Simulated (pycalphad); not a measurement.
All values are pycalphad results on the COST 507 light-alloy database (1999) (1 atm), not direct measurements. These are 1990s assessments: newer ones move some temperatures and phases. Phase fractions are per mole of atoms.

Question: Compare equilibrium and Scheil-Gulliver solidification of Al-12.35Sn-0.96Zn (at.%).

Answer: Both start at the liquidus, 606 °C. In full equilibrium the last liquid goes at 222 °C (range 384 K), and at 207 °C the alloy holds fcc + bct (Sn). With no diffusion in the solid (Scheil-Gulliver, steps of 2 K) the liquid lasts to an invariant point at 197 °C (range 409 K), where the last 0.04 of it freezes; the solid then holds fcc 0.87, bct (Sn) 0.12, hcp (Zn) under 0.01.

```
last step ahead of the change, T (°C)  liquid left there  liquid composition there (at.%)    solids forming below it
-------------------------------------  -----------------  -------------------------------  -------------------------
606                                                 1.00                 12.3 Sn, 0.96 Zn                        fcc
219                                                 0.13                  94.2 Sn, 4.2 Zn             bct (Sn) + fcc
197                                                 0.04                 85.4 Sn, 13.4 Zn  bct (Sn) + fcc + hcp (Zn)
```
Solids once formed stay as they are in this model, so peritectic reactions do not proceed; the changes are located to one step.
